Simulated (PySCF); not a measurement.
Gas-phase reaction: CH3NH2 → CN + 5 H

Method: PySCF energies (xtb for GFN2) plus ideal-gas RRHO corrections (1 bar). † marks an energy on the PBE0/def2-TZVP geometry and frequencies; other levels use their own. 6-31G* has spherical d functions here. Open shells (unrestricted): CN (multiplicity 2), H (multiplicity 2); the rest are closed-shell singlets. GFN2 has no spin-polarisation term. B3LYP is the form with VWN-RPA correlation. The harmonic model lacks anharmonicity and excited electronic states, which grow with temperature; levels with a mode under 35 cm⁻¹ are left out. Internal rotation in CH3NH2 is treated as a harmonic vibration of one conformer, which makes the entropy rough.

ΔH° and ΔS° at 298 K: B3LYP/6-31G* 1556 kJ, 536 J/K; B3LYP/def2-TZVP† 1557 kJ, 536 J/K; BLYP/def2-TZVP† 1499 kJ, 536 J/K; GFN2-xTB 1779 kJ, 536 J/K; PBE0/def2-QZVP† 1557 kJ, 536 J/K.

Problem. With the heat capacities included, give log10 K (1 bar) at 500, 600, 1400, 2000, 2500 K from B3LYP/6-31G*, B3LYP/def2-TZVP†, BLYP/def2-TZVP†, GFN2-xTB, PBE0/def2-QZVP†.

Solution. 
```json
[
 {"T (K)": "500", "B3LYP/6-31G*": "-134.0", "B3LYP/def2-TZVP†": "-134.2", "BLYP/def2-TZVP†": "-128.2", "GFN2-xTB": "-157.3", "PBE0/def2-QZVP†": "-134.2"},
 {"T (K)": "600", "B3LYP/6-31G*": "-106.6", "B3LYP/def2-TZVP†": "-106.8", "BLYP/def2-TZVP†": "-101.8", "GFN2-xTB": "-126.0", "PBE0/def2-QZVP†": "-106.8"},
 {"T (K)": "1400", "B3LYP/6-31G*": "-27.6", "B3LYP/def2-TZVP†": "-27.7", "BLYP/def2-TZVP†": "-25.6", "GFN2-xTB": "-36.0", "PBE0/def2-QZVP†": "-27.7"},
 {"T (K)": "2000", "B3LYP/6-31G*": "-9.6", "B3LYP/def2-TZVP†": "-9.7", "BLYP/def2-TZVP†": "-8.2", "GFN2-xTB": "-15.5", "PBE0/def2-QZVP†": "-9.7"},
 {"T (K)": "2500", "B3LYP/6-31G*": "-1.2", "B3LYP/def2-TZVP†": "-1.3", "BLYP/def2-TZVP†": "-0.1", "GFN2-xTB": "-6.0", "PBE0/def2-QZVP†": "-1.3"}
]
```
